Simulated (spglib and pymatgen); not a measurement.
# HfB$_{12}$: a form to analyse

Consider the following.

```
HfB12
1.0
    0.00000     3.68507     3.68507
    3.68507     0.00000     3.68507
    3.68507     3.68507     0.00000
Hf B
1 12
Direct
  0.00000   0.00000   0.00000
  0.50000   0.83956   0.50000
  0.50000   0.16044   0.50000
  0.83956   0.50000   0.50000
  0.16044   0.50000   0.50000
  0.83956   0.50000   0.16044
  0.16044   0.50000   0.83956
  0.50000   0.83956   0.16044
  0.50000   0.16044   0.83956
  0.50000   0.50000   0.83956
  0.50000   0.50000   0.16044
  0.16044   0.83956   0.50000
  0.83956   0.16044   0.50000
```

**Question.** Determine the space group and list the independent atoms.

**Answer.** Cubic, point group m-3m, Pearson symbol cF52; the primitive cell holds 13 atoms. Sites, in one of the equivalent choices of origin:

Space group Fm-3m (No. 225); a = b = c = 7.370 Å, α = β = γ = 90.00°

```csv
atom,site,symmetry,x,y,z
Hf,4a,m-3m,0.0000,0.0000,0.0000
B,48i,m.m2,0.1698,0.1698,0.5000
```

Structure: Materials Project mp-1001600, relaxed with DFT. Analysis: spglib and pymatgen, 0.01 Å.
